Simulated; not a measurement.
# Se on Ni(110): change of the work function, part 4 of 6

How does Se on the longbridge site change the work function of Ni(110) as the layer fills?

Plane-wave DFT, PBE, built-in PAW (the session's first sound run).

So far, work function, upper face (eV): step 2 (the clean slab) 4.57; step 3 (21 atoms, coverage 0.25 ML, cell 2x2) 4.68.

### Step 4. Adsorbate added, k-mesh 5×6×1, coverage 0.5 ML (continued)

Projected DOS per atom, spin up over height of the atomic layer and energy from the Fermi level. Layers: Ni4 Ni4 Ni4 Ni4 Ni4 Se2 from below.

Ten even steps from '_' (0.01 states/eV) to '@' (2.36 states/eV), each cell a mean:
```
____________
____________
____________
____________
________..::
======++==..
@@##****##__
@@++++==##__
**==--==++__
********++__
++++==++==..
::==::--::..
..==++==::..
..::--::::==
__........::
______..__::
__________..
____________
____________
____________
____________
____________
```
Columns: height of the atomic layer (Å) from 9 to 15.1; rows upwards: energy from the Fermi level (eV) from -7.96 to 1.95.

Projected DOS per atom, spin down over height of the atomic layer and energy from the Fermi level. Layers: Ni4 Ni4 Ni4 Ni4 Ni4 Se2 from below.

Ten even steps from '0' (0.01 states/eV) to '9' (2.22 states/eV), each cell a mean:
```
000000
000000
000000
333332
976751
745460
844470
656560
555540
353441
243310
134321
122113
012114
000002
000001
000001
000000
000000
000000
000000
000000
```
Columns: height of the atomic layer (Å) from 9 to 15.1; rows upwards: energy from the Fermi level (eV) from -7.96 to 1.95.

Site moment by atom:

```
atom  site moment (μB)
 Ni1             0.811
 Ni2             0.696
 Ni3             0.716
 Ni4             0.654
 Ni5             0.512
 Ni6             0.811
 Ni7             0.696
 Ni8             0.716
 Ni9             0.654
Ni10             0.512
Ni11             0.811
Ni12             0.696
Ni13             0.716
Ni14             0.654
Ni15             0.512
Ni16             0.811
Ni17             0.696
Ni18             0.716
Ni19             0.654
Ni20             0.512
Se21             0.073
Se22             0.073
```

The relaxation took 7 steps and lowered the energy by 1.6 eV; the largest force on the free atoms ends at 0.019 eV/Å.

The covered face has 4.81 eV, +0.24 eV against the clean one; the bare back face has moved by -0.01 eV, a measure of how thin the slab is.

### Step 5. The covered slab, k-mesh 9×12×1, coverage 1 ML

System of this step: Se/Ni(110). The cell holds 6 atoms: 5 Ni and 1 Se. Cell: a = 3.520 Å, b = 2.489 Å, c = 24.723 Å, α = 90.0°, β = 90.0°, γ = 90.0°. Vacuum lies along c.

Another coverage, to see how the dipoles act on each other as their distance changes.

The input, input.yaml:

```yaml
crystal:
  lattice:
    - [3.52, 0.0, 0.0]
    - [0.0, 2.4890158698, 0.0]
    - [0.0, 0.0, 24.7232549316]
  atoms:
    - { symbol: Ni, position: [0.0, 0.0, 0.3640297374], spin: 0.8 }
    - { symbol: Ni, position: [0.5, 0.5, 0.4143672814], spin: 0.69 }
    - { symbol: Ni, position: [0.0, 0.0, 0.4633975924], spin: 0.72 }
    - { symbol: Ni, position: [0.5, 0.5, 0.516464493], spin: 0.69 }
    - { symbol: Ni, position: [0.0, 0.0, 0.5606652443], spin: 0.8 }
    - { symbol: Se, position: [0.5, 0.0, 0.6359702626] }
magnetization:
  spin_polarized: true
kpoints:
  mp_grid: { grid: [9, 12, 1] }
hamiltonian:
  xc: pbe
scf:
  occupations: { method: fermi_dirac, width: 0.1 }
  convergence: { dr2_threshold: 1.0e-08 }
efield:
  axis: 3
  dipole_correction: true
  ramp_position: 0.97
  ramp_width: 0.06
relax:
  f_tol: 0.02
  max_steps: 60
  constraints: [{ sites: [0, 1] }]
output:
  bader: true
  write_potential: true
  write_density: true
  volumetric_format: npy
```

On the command line:

```console
> dft run input.yaml --threads 4 --pin off --max-ram 12288MiB --backend cpu --events-out ev --progress --plain --runs-dir out
```

Numbers of over 12 decimals in the logs are rounded to 6 here.

The log of the run:

```text
[...]
Crystal: 6 atoms, lattice volume = 216.609 Å³
Basis set: ecut = 420 eV, 4213 PW (Γ), exchange–correlation on 48×36×360 points (8 copies of the dense FFT grid, shifted against one another)
Bands: 66, of which v1, the nominal top of the filled ones, is band 53 counted from 1 (52 counted from 0)
[...]
--- Bader charges: 6 sites ---
  site symbol  charge [e]  shift [e]    m [muB]
     0     Ni      0.0131     0.0002     0.7770
     1     Ni     -0.0162     0.0002     0.6556
     2     Ni      0.0154     0.0000     0.6170
     3     Ni      0.0277     0.0001     0.4928
     4     Ni      0.0986     0.0005     0.2193
     5     Se     -0.1385     0.0007     0.0240
  estimated error of the sums over rays = 4.4e-4 e
[key lines of the parts left out:]
SCF converged after 14 iterations
Magnetization: 2.7857 μB (54.3928 up, 51.6072 down)
Free energy (F): -34666.392821 eV
Fermi energy:    2.761318 eV
Dipole field:    D = 0.003888 V/Å  (p = 0.004654 e·Å, saw-weighted, corrected)
Work function:   Φ+ = 4.3801 eV   Φ− = 4.4762 eV
```

The job ended after 3.8 min (4 threads of Arm Neoverse V1, shared host; peak memory 1.1 GiB).

Relaxation path:

```
step  energy less that of the first step (eV)  largest force component (eV/Å)
   1                                   0.0000                          1.5956
   2                                  -0.1883                          1.0459
   3                                  -0.2543                          0.2771
   4                                  -0.2595                          0.0897
   5                                  -0.2621                          0.0144
```

Forces are held to the 4 operations that the run works with; a distortion that breaks them can't arise in this run.

The atoms that moved most (Å):

```
atom     dx     dy      dz  length
 Se6  0.000  0.000  -0.243   0.243
 Ni5  0.000  0.000   0.104   0.104
 Ni4  0.000  0.000  -0.056   0.056
```

Final coordinates:

```cif
data_structure
_symmetry_space_group_name_H-M 'P 1'
_symmetry_Int_Tables_number 1
_cell_length_a 3.5200
_cell_length_b 2.4890
_cell_length_c 24.7233
_cell_angle_alpha 90.000
_cell_angle_beta 90.000
_cell_angle_gamma 90.000
_cell_volume 216.61
loop_
_atom_site_label
_atom_site_type_symbol
_atom_site_fract_x
_atom_site_fract_y
_atom_site_fract_z
_atom_site_occupancy
Ni1 Ni 0.00000 0.00000 0.36403 1
Ni2 Ni 0.50000 0.50000 0.41437 1
Ni3 Ni 0.00000 0.00000 0.46357 1
Ni4 Ni 0.50000 0.50000 0.51419 1
Ni5 Ni 0.00000 0.00000 0.56488 1
Se6 Se 0.50000 0.00000 0.62613 1
```

The relaxation took 5 steps and lowered the energy by 0.26 eV; the largest force on the free atoms ends at 0.014 eV/Å.

The covered face has 4.38 eV, -0.19 eV against the clean one; the bare back face has moved by -0.02 eV, a measure of how thin the slab is.

### Step 6. Work function against coverage

This step: plane-wave DFT, PBE, built-in PAW; work function against coverage.

The runs are now put side by side.

Numbers from this step:

* work function of the clean face: 4.566 eV
* largest change of the work function: 0.2402 eV

Work function of the covered face against coverage:

```
coverage (adsorbates/nm²)  work function of the covered face (eV)
                     0.00                                    4.57
                     2.85                                    4.68
                     5.71                                    4.81
                    11.41                                    4.38
```

The dipole per adsorbate comes from the change of the cell's dipole. Coverage, by row:

```
coverage (1/nm²)  coverage (ML)  work function (eV)  change (eV)  dipole per adsorbate, positive end outwards (debye)  mean height of the added atoms over the highest substrate atom (Å)
           2.853           0.25                4.68       0.1139                                               -0.105                                                               1.136
           5.707            0.5               4.806       0.2402                                               -0.115                                                               1.206
           11.41              1                4.38      -0.1857                                                 0.04                                                               1.514
```

### Step 7. The slab at 0.25 ML, atoms frozen

This step: plane-wave DFT, PBE, built-in PAW.

System of this step: Se/Ni(110). The cell holds 21 atoms: 20 Ni and 1 Se. Its edges and angles: a = 7.040 Å, b = 4.978 Å, c = 24.723 Å, α = 90.0°, β = 90.0°, γ = 90.0°. Vacuum lies along c.

To see where the charge goes, the covered slab, the bare substrate and the adsorbate layer are each run at the same frozen positions and on the same grid.

The input, input.yaml:

```yaml
crystal:
  lattice:
    - [7.04, 0.0, 0.0]
    - [0.0, 4.9780317396, 0.0]
    - [0.0, 0.0, 24.7232549316]
  atoms:
    - { symbol: Ni, position: [0.0, 0.0, 0.3640297374], spin: 0.7 }
    - { symbol: Ni, position: [0.25, 0.25, 0.4143672814], spin: 0.7 }
    - { symbol: Ni, position: [0.0020673969, 0.0, 0.4634130533], spin: 0.7 }
    - { symbol: Ni, position: [0.25, 0.2509010361, 0.5189668813], spin: 0.7 }
    - { symbol: Ni, position: [-0.0261909309, 0.0, 0.5625547842], spin: 0.7 }
    - { symbol: Ni, position: [0.0, 0.5, 0.3640297374], spin: 0.7 }
    - { symbol: Ni, position: [0.25, 0.75, 0.4143672814], spin: 0.7 }
    - { symbol: Ni, position: [0.0062423241, 0.5, 0.4636548162], spin: 0.7 }
    - { symbol: Ni, position: [0.25, 0.7490989639, 0.5189668813], spin: 0.7 }
    - { symbol: Ni, position: [-0.0139527846, 0.5, 0.5619063779], spin: 0.7 }
    - { symbol: Ni, position: [0.5, 0.0, 0.3640297374], spin: 0.7 }
    - { symbol: Ni, position: [0.75, 0.25, 0.4143672814], spin: 0.7 }
    - { symbol: Ni, position: [0.4979326031, 0.0, 0.4634130533], spin: 0.7 }
    - { symbol: Ni, position: [0.75, 0.2545442495, 0.5128312639], spin: 0.7 }
    - { symbol: Ni, position: [0.5261909309, 0.0, 0.5625547842], spin: 0.7 }
    - { symbol: Ni, position: [0.5, 0.5, 0.3640297374], spin: 0.7 }
    - { symbol: Ni, position: [0.75, 0.75, 0.4143672814], spin: 0.7 }
    - { symbol: Ni, position: [0.4937576759, 0.5, 0.4636548162], spin: 0.7 }
    - { symbol: Ni, position: [0.75, 0.7454557505, 0.5128312639], spin: 0.7 }
    - { symbol: Ni, position: [0.5139527846, 0.5, 0.5619063779], spin: 0.7 }
    - { symbol: Se, position: [0.25, 0.0, 0.6085114786] }
magnetization:
  spin_polarized: true
kpoints:
  mp_grid: { grid: [5, 6, 1] }
hamiltonian:
  xc: pbe
scf:
  occupations: { method: fermi_dirac, width: 0.1 }
  convergence: { dr2_threshold: 1.0e-08 }
efield:
  axis: 3
  dipole_correction: true
  ramp_position: 0.97
  ramp_width: 0.06
output:
  write_potential: true
  write_density: true
  volumetric_format: npy
```

The log of the run:

```text
[...]
Crystal: 21 atoms, lattice volume = 866.435 Å³
Basis set: ecut = 420 eV, 16973 PW (Γ)
Bands: 234, of which v1, the nominal top of the filled ones, is band 188 counted from 1 (187 counted from 0)
Symmetry: 4 space group operations
k-points: 12 of 30
[...]
Starting moments: Σ|m| = 14 μB on 20 of 21 sites
[...]
SCF iter   1: F=—  HF=-122236.184828 eV  |F-HF|=—  |Δ(HF+E_count)|=         —  Δρ=2.70e-2 (↑2.20e-2 ↓2.70e-2)  dr2=2.61e1  dr2_m=3.45e0  M=16.649 μB ∫|m|=17.352 μB  β_m=1.00  ethr=3.10e-3  p=-0.000 e·Å  D=-1.11e-6 V/Å  ΔV_dip=0.00 eV  dr2_dipole=2.47e-1  V_vac-E_F(+/−)=6.93/6.93 eV  ⟨swp⟩=11.5  Hψ=30505  notcnv=0  defer=350
[...]
SCF iter  18: F=-122255.898957 eV  HF=-122255.898957 eV  |F-HF|=6.62e-9  |Δ(HF+E_count)|=   3.16e-9  Δρ=5.72e-7 (↑1.69e-7 ↓5.72e-7)  dr2=6.34e-9  dr2_m=5.05e-10  M=13.665 μB ∫|m|=15.308 μB  ethr=2.66e-12  p=-0.036 e·Å  D=-7.58e-3 V/Å  ΔV_dip=0.19 eV  dr2_dipole=9.60e-10  V_vac-E_F(+/−)=4.68/4.49 eV  ⟨swp⟩=15.5  Hψ=23566  notcnv=0
SCF 1 converged in 18 iterations: F = -122255.898957 eV  dr2 = 6.34e-9
[...]
SCF converged after 18 iterations
Magnetization: 13.6650 μB (194.8325 up, 181.1675 down)
Absolute magnetization: 15.3161 μB (∫|ρ↑−ρ↓|, with the PAW one-centre terms)
[...]
Per-site moments (μB) at R_I (Å): [(0.810027, 1.013563), (0.678568, 1.008603), (0.709949, 1.013563), (0.649806, 1.020274), (0.548416, 0.928957), (0.804804, 1.016172), (0.678568, 1.008603), (0.738776, 1.003718), (0.649806, 1.020274), (0.755806, 0.987124), (0.810027, 1.013563), (0.708486, 1.004213), (0.709949, 1.013563), (0.655671, 0.976103), (0.548416, 0.928957), (0.804804, 1.016172), (0.708486, 1.004213), (0.738776, 1.003718), (0.655671, 0.976103), (0.755806, 0.987124), (0.061811, 0.928957)]
Free energy (F): -122255.898957 eV
[...]
Internal energy: -122254.676578 eV  (E = F + TS)
E sigma→0 (E₀):  -122255.287767 eV
Entropy (-TS):   -1.222379 eV (-58.209 meV/atom)
Fermi energy:    1.541054 eV
Dipole field:    D = -0.007602 V/Å  (p = -0.036401 e·Å, saw-weighted, corrected)
Work function:   Φ+ = 4.6798 eV   Φ− = 4.4919 eV
[...]
--- Band table (eV; the first three rows and the last of 24) ---
  k-point 0 ↑: bands = [... 184 lower, 0.9123, 0.9298, 0.9496, 0.9648, 0.9710, 0.9767, 0.9888, 1.0354, ... 42 higher]
  k-point 1 ↑: bands = [... 184 lower, 0.8511, 0.8715, 0.9133, 0.9156, 0.9474, 0.9678, 1.0079, 1.1354, ... 42 higher]
  k-point 2 ↑: bands = [... 184 lower, 0.7763, 0.8189, 0.8295, 0.8957, 0.9711, 0.9805, 0.9971, 1.0208, ... 42 higher]
  k-point 11 ↓: bands = [... 184 lower, 1.5988, 1.6143, 1.6508, 1.6845, 1.7102, 1.7428, 1.7632, 1.7766, ... 42 higher]
```

Run time: 8.3 min. Hardware: 4 threads; peak memory 6.9 GiB.

Numbers from this step:

```yaml
energy_at_zero_smearing: -122255.2878 eV
total_moment: 13.67 μB
work_function_upper_face: 4.680 eV
work_function_lower_face: 4.492 eV
dipole_along_the_normal: -0.03640 e·Å
step_between_the_vacuum_levels: 0.1879 eV
```

The work function of the upper face is 4.68 eV.

### Step 8. The substrate of the 0.25 ML cell alone

System of this step: Se/Ni(110), substrate alone, atoms held. The cell holds 20 atoms: 20 Ni. Cell: a = 7.040 Å, b = 4.978 Å, c = 24.723 Å, α = 90.0°, β = 90.0°, γ = 90.0°. Vacuum lies along c.

The second part, atoms unmoved.

The input, input.yaml:

```yaml
crystal:
  lattice:
    - [7.04, 0.0, 0.0]
    - [0.0, 4.9780317396, 0.0]
    - [0.0, 0.0, 24.7232549316]
  atoms:
    - { symbol: Ni, position: [0.0, 0.0, 0.3640297374], spin: 0.81 }
    - { symbol: Ni, position: [0.25, 0.25, 0.4143672814], spin: 0.68 }
    - { symbol: Ni, position: [0.0020673969, 0.0, 0.4634130533], spin: 0.71 }
    - { symbol: Ni, position: [0.25, 0.2509010361, 0.5189668813], spin: 0.65 }
    - { symbol: Ni, position: [-0.0261909309, 0.0, 0.5625547842], spin: 0.55 }
    - { symbol: Ni, position: [0.0, 0.5, 0.3640297374], spin: 0.8 }
    - { symbol: Ni, position: [0.25, 0.75, 0.4143672814], spin: 0.68 }
    - { symbol: Ni, position: [0.0062423241, 0.5, 0.4636548162], spin: 0.74 }
    - { symbol: Ni, position: [0.25, 0.7490989639, 0.5189668813], spin: 0.65 }
    - { symbol: Ni, position: [-0.0139527846, 0.5, 0.5619063779], spin: 0.76 }
    - { symbol: Ni, position: [0.5, 0.0, 0.3640297374], spin: 0.81 }
    - { symbol: Ni, position: [0.75, 0.25, 0.4143672814], spin: 0.71 }
    - { symbol: Ni, position: [0.4979326031, 0.0, 0.4634130533], spin: 0.71 }
    - { symbol: Ni, position: [0.75, 0.2545442495, 0.5128312639], spin: 0.66 }
    - { symbol: Ni, position: [0.5261909309, 0.0, 0.5625547842], spin: 0.55 }
    - { symbol: Ni, position: [0.5, 0.5, 0.3640297374], spin: 0.8 }
    - { symbol: Ni, position: [0.75, 0.75, 0.4143672814], spin: 0.71 }
    - { symbol: Ni, position: [0.4937576759, 0.5, 0.4636548162], spin: 0.74 }
    - { symbol: Ni, position: [0.75, 0.7454557505, 0.5128312639], spin: 0.66 }
    - { symbol: Ni, position: [0.5139527846, 0.5, 0.5619063779], spin: 0.76 }
magnetization:
  spin_polarized: true
kpoints:
  mp_grid: { grid: [5, 6, 1] }
hamiltonian:
  xc: pbe
scf:
  occupations: { method: fermi_dirac, width: 0.1 }
  convergence: { dr2_threshold: 1.0e-08 }
efield:
  axis: 3
  dipole_correction: true
  ramp_position: 0.97
  ramp_width: 0.06
output:
  write_potential: true
  write_density: true
  volumetric_format: npy
```

The log of the run:

```text
[...]
Crystal: 20 atoms, lattice volume = 866.435 Å³
Basis set: ecut = 420 eV, 16973 PW (Γ)
Bands: 225, of which v1, the nominal top of the filled ones, is band 180 counted from 1 (179 counted from 0)
Symmetry: 4 space group operations
k-points: 12 of 30
[...]
Starting moments: Σ|m| = 14.14 μB on 20 of 20 sites
[...]
SCF iter   1: F=—  HF=-116766.244582 eV  |F-HF|=—  |Δ(HF+E_count)|=         —  Δρ=2.96e-2 (↑2.33e-2 ↓2.96e-2)  dr2=2.14e1  dr2_m=4.33e0  M=17.446 μB ∫|m|=18.147 μB  β_m=1.00  ethr=3.10e-3  p=-0.000 e·Å  D=-1.00e-6 V/Å  ΔV_dip=0.00 eV  dr2_dipole=1.96e-2  V_vac-E_F(+/−)=7.00/7.00 eV  ⟨swp⟩=12.2  Hψ=29702  notcnv=0  defer=233
[...]
SCF iter  17: F=-116784.691842 eV  HF=-116784.691842 eV  |F-HF|=6.64e-9  |Δ(HF+E_count)|=   1.52e-8  Δρ=6.68e-7 (↑2.68e-7 ↓6.68e-7)  dr2=6.43e-9  dr2_m=4.37e-10  M=14.263 μB ∫|m|=16.051 μB  ethr=1.00e-12  p=-0.015 e·Å  D=-3.06e-3 V/Å  ΔV_dip=0.08 eV  dr2_dipole=4.61e-10  V_vac-E_F(+/−)=4.58/4.50 eV  ⟨swp⟩=16.0  Hψ=27111  notcnv=0
SCF 1 converged in 17 iterations: F = -116784.691842 eV  dr2 = 6.43e-9
[...]
SCF converged after 17 iterations
Magnetization: 14.2632 μB (187.1316 up, 172.8684 down)
Absolute magnetization: 16.0655 μB (∫|ρ↑−ρ↓|, with the PAW one-centre terms)
[...]
Per-site moments (μB) at R_I (Å): [(0.803717, 1.013563), (0.692031, 1.008603), (0.725613, 1.013563), (0.690230, 1.020274), (0.803407, 0.976103), (0.802421, 1.016172), (0.692031, 1.008603), (0.725738, 1.003718), (0.690230, 1.020274), (0.801560, 0.987124), (0.803717, 1.013563), (0.695520, 1.004213), (0.725613, 1.013563), (0.695149, 0.976103), (0.803407, 0.976103), (0.802421, 1.016172), (0.695520, 1.004213), (0.725738, 1.003718), (0.695149, 0.976103), (0.801560, 0.987124)]
Free energy (F): -116784.691842 eV
[...]
Internal energy: -116783.466549 eV  (E = F + TS)
E sigma→0 (E₀):  -116784.079195 eV
Entropy (-TS):   -1.225293 eV (-61.265 meV/atom)
Fermi energy:    1.210582 eV
Dipole field:    D = -0.003048 V/Å  (p = -0.014597 e·Å, saw-weighted, corrected)
Work function:   Φ+ = 4.5802 eV   Φ− = 4.5049 eV
[...]
--- Band table (eV; the first three rows and the last of 24) ---
  k-point 0 ↑: bands = [... 176 lower, 0.5669, 0.5805, 0.5915, 0.5977, 0.6041, 0.6422, 0.6463, 0.6487, ... 41 higher]
  k-point 1 ↑: bands = [... 176 lower, 0.5086, 0.5123, 0.5368, 0.5531, 0.5754, 0.5992, 0.6095, 0.6690, ... 41 higher]
  k-point 2 ↑: bands = [... 176 lower, 0.4310, 0.4408, 0.4898, 0.4964, 0.5300, 0.6325, 0.6621, 0.6712, ... 41 higher]
  k-point 11 ↓: bands = [... 176 lower, 1.2562, 1.2664, 1.3548, 1.3559, 1.4048, 1.4062, 1.4492, 1.4514, ... 41 higher]
```

Elapsed: 7.4 min, on 4 threads; peak memory 6.6 GiB.

This step gave:

| Item | Value |
| --- | --- |
| energy at zero smearing | -116784.0792 eV |
| total moment | 14.26 μB |
| work function, upper face | 4.580 eV |
| work function, lower face | 4.505 eV |
| dipole along the normal | -0.01460 e·Å |
| step between the vacuum levels | 0.07536 eV |

Site moment by atom:

```
atom  site moment (μB)
 Ni1             0.804
 Ni2             0.692
 Ni3             0.726
 Ni4             0.690
 Ni5             0.803
 Ni6             0.802
 Ni7             0.692
 Ni8             0.726
 Ni9             0.690
Ni10             0.802
Ni11             0.804
Ni12             0.696
Ni13             0.726
Ni14             0.695
Ni15             0.803
Ni16             0.802
Ni17             0.696
Ni18             0.726
Ni19             0.695
Ni20             0.802
```

The work function of the upper face is 4.58 eV.

(Part 4 of 6 ends here.)

[Logs are printed without paths, hosts, clocks, repeated set-up lines and the standing remarks that a program may print on its own settings, such as how far it seeks lower states.]

[Hosts, paths, dates, database ids (printed as entryN), source tags and the programs' standing remarks are cut or masked in the printed files.]

[Maps of the electrostatic potential energy from the program leave out the sawtooth potential of an applied field or a dipole correction, so their vacuum need not be flat; planar profiles and work functions include it.]
